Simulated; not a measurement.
Input (B3LYP-D3(BJ)/def2-TZVP):

Input for the program:
```yaml
crystal:
  periodic: [false, false, false]
  atoms:
    - {symbol: C, position_ang: [1.77266107, -0.37781212, -0.49450895]}
    - {symbol: C, position_ang: [0.75415030, 0.13518868, 0.14209872]}
    - {symbol: C, position_ang: [-0.63467885, 0.52320556, -0.14689305]}
    - {symbol: O, position_ang: [-1.59865302, -0.16560758, 0.63956197]}
    - {symbol: H, position_ang: [1.70582914, -0.64171866, -1.55330630]}
    - {symbol: H, position_ang: [2.72839307, -0.56327827, -0.01555826]}
    - {symbol: H, position_ang: [-0.82259592, 0.36711080, -1.22491929]}
    - {symbol: H, position_ang: [-0.78728566, 1.58516023, 0.05564792]}
    - {symbol: H, position_ang: [-1.38791152, -1.10590630, 0.61745988]}
basis:
  gaussian:
    orbitals: def2-TZVP
hamiltonian:
  xc: b3lyp
  dispersion: d3bj
magnetization: {spin_polarized: true, initial_magnetization: 1}
phonons: {temperatures: {t_min: 298.15, t_max: 298.15, t_step: 100}}
```

Output:

```
Functional definition: B3LYP
integrals: 0.05 GiB planned
911 factors; their error is unknown
mean field: 0.71 GiB planned
mean field evaluation 1: about -5230.7349 eV, gradient 4.4e1 eV
mean field evaluation 2: about -5226.6257 eV, gradient 5.5e1 eV
mean field evaluation 4: about -5238.7009 eV, gradient 2.8e0 eV
mean field evaluation 8: about -5238.7373 eV, gradient 1.1e-1 eV
mean field evaluation 16: about -5238.7277 eV, gradient 7.3e-4 eV
mean field -5238.72771233 eV, -192.5196924910 hartree, gradient 4.3e-5 eV, S^2 0.758311; 0 other end points of the search recorded, 0 dependent functions left out
the calculation of the forces begins
reference -5238.72795874 eV, -192.5197015465 hartree; 16, 15 occupied and 138, 139 virtual orbitals, 911 factors
these checks for a lower state are left out or cut short: stability, starts, cluster_reference, orbital_swaps, neighbouring_geometries, increment
integrals: 0.05 GiB planned
911 factors; their error is unknown
mean field: 0.71 GiB planned
mean field -5238.72755358 eV, -192.5196866571 hartree, gradient 1.8e-6 eV, S^2 0.758369; 0 other end points of the search recorded, 0 dependent functions left out
the calculation of the forces begins
reference -5238.72779991 eV, -192.5196957093 hartree; 16, 15 occupied and 138, 139 virtual orbitals, 911 factors
these checks for a lower state are left out or cut short: stability, starts, cluster_reference, orbital_swaps, neighbouring_geometries, increment
integrals: 0.05 GiB planned
911 factors; their error is unknown
mean field: 0.71 GiB planned
mean field evaluation 32: about -5238.7274 eV, gradient 2.5e-4 eV
mean field -5238.72744055 eV, -192.5196825034 hartree, gradient 2.4e-6 eV, S^2 0.758254; 0 other end points of the search recorded, 0 dependent functions left out
the calculation of the forces begins
reference -5238.72768706 eV, -192.5196915622 hartree; 16, 15 occupied and 138, 139 virtual orbitals, 911 factors
these checks for a lower state are left out or cut short: stability, starts, cluster_reference, orbital_swaps, neighbouring_geometries, increment
integrals: 0.05 GiB planned
911 factors; their error is unknown
mean field: 0.71 GiB planned
mean field -5238.72763645 eV, -192.5196897026 hartree, gradient 2.4e-6 eV, S^2 0.758278; 0 other end points of the search recorded, 0 dependent functions left out
the calculation of the forces begins
reference -5238.72788290 eV, -192.5196987594 hartree; 16, 15 occupied and 138, 139 virtual orbitals, 911 factors
these checks for a lower state are left out or cut short: stability, starts, cluster_reference, orbital_swaps, neighbouring_geometries, increment
integrals: 0.05 GiB planned
911 factors; their error is unknown
mean field: 0.71 GiB planned
mean field -5238.72766186 eV, -192.5196906361 hartree, gradient 1.8e-6 eV, S^2 0.758344; 0 other end points of the search recorded, 0 dependent functions left out
the calculation of the forces begins
reference -5238.72790823 eV, -192.5196996902 hartree; 16, 15 occupied and 138, 139 virtual orbitals, 911 factors
these checks for a lower state are left out or cut short: stability, starts, cluster_reference, orbital_swaps, neighbouring_geometries, increment
integrals: 0.05 GiB planned
911 factors; their error is unknown
mean field: 0.71 GiB planned
mean field -5238.72753083 eV, -192.5196858208 hartree, gradient 2.6e-6 eV, S^2 0.758279; 0 other end points of the search recorded, 0 dependent functions left out
the calculation of the forces begins
reference -5238.72777732 eV, -192.5196948793 hartree; 16, 15 occupied and 138, 139 virtual orbitals, 911 factors
these checks for a lower state are left out or cut short: stability, starts, cluster_reference, orbital_swaps, neighbouring_geometries, increment
integrals: 0.05 GiB planned
[...]
these checks for a lower state are left out or cut short: stability, starts, cluster_reference, orbital_swaps, neighbouring_geometries, increment
integrals: 0.05 GiB planned
911 factors; their error is unknown
mean field: 0.71 GiB planned
mean field -5238.72761699 eV, -192.5196889873 hartree, gradient 1.6e-6 eV, S^2 0.758308; 0 other end points of the search recorded, 0 dependent functions left out
the calculation of the forces begins
reference -5238.72786339 eV, -192.5196980423 hartree; 16, 15 occupied and 138, 139 virtual orbitals, 911 factors
these checks for a lower state are left out or cut short: stability, starts, cluster_reference, orbital_swaps, neighbouring_geometries, increment
integrals: 0.05 GiB planned
911 factors; their error is unknown
mean field: 0.71 GiB planned
mean field -5238.72763438 eV, -192.5196896265 hartree, gradient 2.8e-6 eV, S^2 0.758315; 0 other end points of the search recorded, 0 dependent functions left out
the calculation of the forces begins
reference -5238.72788081 eV, -192.5196986825 hartree; 16, 15 occupied and 138, 139 virtual orbitals, 911 factors
these checks for a lower state are left out or cut short: stability, starts, cluster_reference, orbital_swaps, neighbouring_geometries, increment
integrals: 0.05 GiB planned
911 factors; their error is unknown
mean field: 0.71 GiB planned
mean field evaluation 320: about -5238.7277 eV, gradient 4.9e-3 eV
mean field -5238.72767889 eV, -192.5196912620 hartree, gradient 1.6e-6 eV, S^2 0.758310; 0 other end points of the search recorded, 0 dependent functions left out
the calculation of the forces begins
reference -5238.72792530 eV, -192.5197003174 hartree; 16, 15 occupied and 138, 139 virtual orbitals, 911 factors
these checks for a lower state are left out or cut short: stability, starts, cluster_reference, orbital_swaps, neighbouring_geometries, increment
integrals: 0.05 GiB planned
911 factors; their error is unknown
mean field: 0.71 GiB planned
mean field -5238.72770747 eV, -192.5196923124 hartree, gradient 1.6e-6 eV, S^2 0.758312; 0 other end points of the search recorded, 0 dependent functions left out
the calculation of the forces begins
reference -5238.72795388 eV, -192.5197013679 hartree; 16, 15 occupied and 138, 139 virtual orbitals, 911 factors
these checks for a lower state are left out or cut short: stability, starts, cluster_reference, orbital_swaps, neighbouring_geometries, increment
integrals: 0.05 GiB planned
911 factors; their error is unknown
mean field: 0.71 GiB planned
mean field -5238.72763352 eV, -192.5196895946 hartree, gradient 1.6e-6 eV, S^2 0.758311; 0 other end points of the search recorded, 0 dependent functions left out
the calculation of the forces begins
reference -5238.72788001 eV, -192.5196986532 hartree; 16, 15 occupied and 138, 139 virtual orbitals, 911 factors
these checks for a lower state are left out or cut short: stability, starts, cluster_reference, orbital_swaps, neighbouring_geometries, increment
integrals: 0.05 GiB planned
911 factors; their error is unknown
mean field: 0.71 GiB planned
mean field -5238.72759797 eV, -192.5196882884 hartree, gradient 1.6e-6 eV, S^2 0.758311; 0 other end points of the search recorded, 0 dependent functions left out
the calculation of the forces begins
reference -5238.72784430 eV, -192.5196973408 hartree; 16, 15 occupied and 138, 139 virtual orbitals, 911 factors
these checks for a lower state are left out or cut short: stability, starts, cluster_reference, orbital_swaps, neighbouring_geometries, increment
integrals: 0.05 GiB planned
911 factors; their error is unknown
mean field: 0.71 GiB planned
mean field -5238.72769541 eV, -192.5196918691 hartree, gradient 1.6e-6 eV, S^2 0.758311; 0 other end points of the search recorded, 0 dependent functions left out
the calculation of the forces begins
reference -5238.72794181 eV, -192.5197009243 hartree; 16, 15 occupied and 138, 139 virtual orbitals, 911 factors
these checks for a lower state are left out or cut short: stability, starts, cluster_reference, orbital_swaps, neighbouring_geometries, increment
integrals: 0.05 GiB planned
911 factors; their error is unknown
mean field: 0.71 GiB planned
mean field evaluation 352: about -5238.7356 eV, gradient 2.4e-4 eV
mean field -5238.72769093 eV, -192.5196917045 hartree, gradient 3.1e-6 eV, S^2 0.758312; 0 other end points of the search recorded, 0 dependent functions left out
the calculation of the forces begins
reference -5238.72793735 eV, -192.5197007603 hartree; 16, 15 occupied and 138, 139 virtual orbitals, 911 factors
these checks for a lower state are left out or cut short: stability, starts, cluster_reference, orbital_swaps, neighbouring_geometries, increment
integrals: 0.05 GiB planned
911 factors; their error is unknown
mean field: 0.71 GiB planned
mean field -5238.72767250 eV, -192.5196910272 hartree, gradient 3.1e-6 eV, S^2 0.758310; 0 other end points of the search recorded, 0 dependent functions left out
the calculation of the forces begins
reference -5238.72791890 eV, -192.5197000822 hartree; 16, 15 occupied and 138, 139 virtual orbitals, 911 factors
these checks for a lower state are left out or cut short: stability, starts, cluster_reference, orbital_swaps, neighbouring_geometries, increment
integrals: 0.05 GiB planned
911 factors; their error is unknown
mean field: 0.71 GiB planned
mean field -5238.72771765 eV, -192.5196926865 hartree, gradient 1.6e-6 eV, S^2 0.758312; 0 other end points of the search recorded, 0 dependent functions left out
the calculation of the forces begins
reference -5238.72796408 eV, -192.5197017425 hartree; 16, 15 occupied and 138, 139 virtual orbitals, 911 factors
these checks for a lower state are left out or cut short: stability, starts, cluster_reference, orbital_swaps, neighbouring_geometries, increment
integrals: 0.05 GiB planned
911 factors; their error is unknown
mean field: 0.71 GiB planned
mean field -5238.72754667 eV, -192.5196864032 hartree, gradient 1.6e-6 eV, S^2 0.758311; 0 other end points of the search recorded, 0 dependent functions left out
the calculation of the forces begins
reference -5238.72779308 eV, -192.5196954584 hartree; 16, 15 occupied and 138, 139 virtual orbitals, 911 factors
these checks for a lower state are left out or cut short: stability, starts, cluster_reference, orbital_swaps, neighbouring_geometries, increment
integrals: 0.05 GiB planned
911 factors; their error is unknown
mean field: 0.71 GiB planned
mean field evaluation 384: about -5238.7276 eV, gradient 1.4e-6 eV
mean field -5238.72757585 eV, -192.5196874753 hartree, gradient 1.6e-6 eV, S^2 0.758311; 0 other end points of the search recorded, 0 dependent functions left out
the calculation of the forces begins
reference -5238.72782227 eV, -192.5196965311 hartree; 16, 15 occupied and 138, 139 virtual orbitals, 911 factors
these checks for a lower state are left out or cut short: stability, starts, cluster_reference, orbital_swaps, neighbouring_geometries, increment
integrals: 0.05 GiB planned
911 factors; their error is unknown
mean field: 0.71 GiB planned
mean field -5238.72771665 eV, -192.5196926496 hartree, gradient 1.6e-6 eV, S^2 0.758311; 0 other end points of the search recorded, 0 dependent functions left out
the calculation of the forces begins
reference -5238.72796307 eV, -192.5197017056 hartree; 16, 15 occupied and 138, 139 virtual orbitals, 911 factors
these checks for a lower state are left out or cut short: stability, starts, cluster_reference, orbital_swaps, neighbouring_geometries, increment
integrals: 0.05 GiB planned
911 factors; their error is unknown
mean field: 0.71 GiB planned
mean field -5238.72769528 eV, -192.5196918642 hartree, gradient 1.6e-6 eV, S^2 0.758311; 0 other end points of the search recorded, 0 dependent functions left out
the calculation of the forces begins
reference -5238.72794167 eV, -192.5197009191 hartree; 16, 15 occupied and 138, 139 virtual orbitals, 911 factors
Total energy: -5238.95867954 eV, -192.5281803795 hartree
Atom 0 at     1.772661    -0.377812    -0.494509 Å, force     0.000318     0.000104    -0.000371 eV/Å
Atom 1 at     0.754150     0.135189     0.142099 Å, force    -0.000317    -0.000460     0.000353 eV/Å
Atom 2 at    -0.634679     0.523206    -0.146893 Å, force     0.000978    -0.000136    -0.000277 eV/Å
Atom 3 at    -1.598653    -0.165608     0.639562 Å, force    -0.000262     0.000587    -0.000012 eV/Å
Atom 4 at     1.705829    -0.641719    -1.553306 Å, force    -0.000321     0.000024     0.000119 eV/Å
Atom 5 at     2.728393    -0.563278    -0.015558 Å, force     0.000133     0.000078     0.000093 eV/Å
Atom 6 at    -0.822596     0.367111    -1.224919 Å, force    -0.000151    -0.000039     0.000052 eV/Å
Atom 7 at    -0.787286     1.585160     0.055648 Å, force    -0.000564    -0.000200     0.000152 eV/Å
Atom 8 at    -1.387912    -1.105906     0.617460 Å, force     0.000186     0.000042    -0.000110 eV/Å
Dipole moment:     0.196372    -0.154706    -0.285945 e Å
Vibrations: 110.28 275.28 290.55 409.62 586.31 879.55 914.13 930.03 1047.30 1073.51 1209.68 1323.52 1402.52 1423.12 1472.64 1733.17 2897.92 3037.08 3067.01 3157.58 3793.53 cm⁻¹, zero-point energy 1.923884 eV
```

It need not be the lowest isomer of its formula.
